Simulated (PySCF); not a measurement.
Si(F)2(Br)(Me) (CH3BrF2Si), SMILES F[Si](Br)(C)F. The structure is a stationary point at PBE-D3(BJ)/def2-SVP.

Level of theory: PBE-D3(BJ)/def2-SVP (PySCF).

Harmonic wavenumbers (cm⁻¹): 134, 158, 178, 229, 240, 311, 435, 700, 761, 779, 881, 944, 1229, 1371, 1376, 2988, 3093, 3099. Rotational constants (GHz): 3.594, 1.470, 1.434; symmetry number 1.

Q: Work out the zero-point energy and the ideal-gas rigid-rotor harmonic-oscillator thermochemistry at 298.15 K and 1 atm.

A: ZPE = ½ Σ hcν = ½ × 18907 cm⁻¹ = 113.09 kJ/mol. H − E(el) = 133.56 kJ/mol. Entropy in J/(mol K): translation 172.12, rotation 117.74, vibration 61.99, total 351.86. G − E(el) = 28.65 kJ/mol. Cp = 99.89 J/(mol K). Modes under 150 cm⁻¹ make the vibrational entropy uncertain.
